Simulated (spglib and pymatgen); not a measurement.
CePrAl4: a form to analyse

```yaml
crystal:
  lattice:
    - [0.00000, 4.00272, 4.00272]
    - [4.00272, 0.00000, 4.00272]
    - [4.00272, 4.00272, 0.00000]
  atoms:
    - { symbol: Ce, position: [0.25000, 0.25000, 0.25000] }
    - { symbol: Pr, position: [0.00000, 0.00000, 0.00000] }
    - { symbol: Al, position: [0.62461, 0.12617, 0.62461] }
    - { symbol: Al, position: [0.62461, 0.62461, 0.12617] }
    - { symbol: Al, position: [0.62461, 0.62461, 0.62461] }
    - { symbol: Al, position: [0.12617, 0.62461, 0.62461] }
```

Give the reciprocal lattice vectors (with 2π) and the volume of the Brillouin zone.

rows in 1/Å:
```
-0.7849   0.7849   0.7849
 0.7849  -0.7849   0.7849
 0.7849   0.7849  -0.7849
```

Zone volume 1.934 Å⁻³.

Reduce the Γ-centred 7×7×7 Monkhorst–Pack mesh by symmetry and time reversal: how many points are left?

20 of 343.

Give a standard band path and its points in this reciprocal basis.

One answer among several that fit: the path of Hinuma et al. (seekpath, lattice type cF2): Γ–X, X–U, K–Γ, Γ–L, L–W, W–X.

| point | k1 | k2 | k3 |
|---|---|---|---|
| Γ | 0.0000 | 0.0000 | 0.0000 |
| X | 0.5000 | 0.0000 | 0.5000 |
| U | 0.6250 | 0.2500 | 0.6250 |
| K | 0.3750 | 0.3750 | 0.7500 |
| L | 0.5000 | 0.5000 | 0.5000 |
| W | 0.5000 | 0.2500 | 0.7500 |

The structure is the DFT-relaxed one (GGA, GGA+U or r2SCAN) of Materials Project entry mp-1226498. (spglib and pymatgen; tolerance 0.01 Å.)
